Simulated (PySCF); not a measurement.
GeHF2Br, SMILES [F][GeH]([Br])[F].

Geometry optimised at B3LYP-D3(BJ)/def2-SVP. This is a generated structure with no PubChem entry under its InChIKey; it may be hypothetical.

All values below come from PySCF with ωB97X/def2-TZVPD.

Symmetry labels are those of the subgroup Cs that the program uses (full group Cs).

Computed valence orbital energies around the gap with their symmetry:
| orbital | symmetry | energy (eV) |
|---|---|---|
| HOMO−7 | A' | -16.02 |
| HOMO−6 | A' | -15.62 |
| HOMO−5 | A" | -14.74 |
| HOMO−4 | A" | -14.45 |
| HOMO−3 | A' | -14.34 |
| HOMO−2 | A' | -12.91 |
| HOMO−1 | A" | -11.73 |
| HOMO | A' | -11.68 |
| LUMO | A' | 0.60 |
| LUMO+1 | A" | 1.62 |
| LUMO+2 | A' | 1.71 |
| LUMO+3 | A' | 1.88 |
